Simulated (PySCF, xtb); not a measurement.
NaH, SMILES [NaH].

xtb with GFN2-xTB at its own geometry gives an orbital gap of 3.93 eV and a dipole moment of 6.21 D.

Coordinates come from a B3LYP-D3(BJ)/def2-TZVPD optimisation.

Task: What does CAM-B3LYP/def2-TZVPD (PySCF) give? (Estimate from the structure and the level; the computed values follow.)

Result: gap 5.67 eV (levels -6.49 and -0.82 eV), dipole 6.21 D.
